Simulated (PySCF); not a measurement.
Gas-phase reaction: 4 SnHCl + 4 Cl2 = SnH4 + 3 SnCl4

Computed with PySCF and rigid-rotor harmonic-oscillator thermochemistry at 1 bar. † marks an energy on the PBE0/def2-TZVP geometry and frequencies. All species are closed-shell singlets. Sn: scalar-relativistic def2 core potential, no spin-orbit coupling. SnHCl: computed as isolated molecules; such fragments, hydroxides, amides, oligomers or adducts are transient or little studied in the gas.

ωB97X-V/def2-TZVP† gives ΔH°(298 K) = -1456 kJ.

Task: What do PBE/def2-TZVP†, LDA/def2-TZVP†, HF/def2-TZVP† give?

Result: PBE/def2-TZVP†: -1273 kJ; LDA/def2-TZVP†: -1408 kJ; HF/def2-TZVP†: -1451 kJ. For scale, ΔH°(298 K) is -1456 kJ at this level, -1411 kJ at ωB97M-V/def2-TZVP†, and runs from -1616 to -566 kJ over the 18 levels computed.
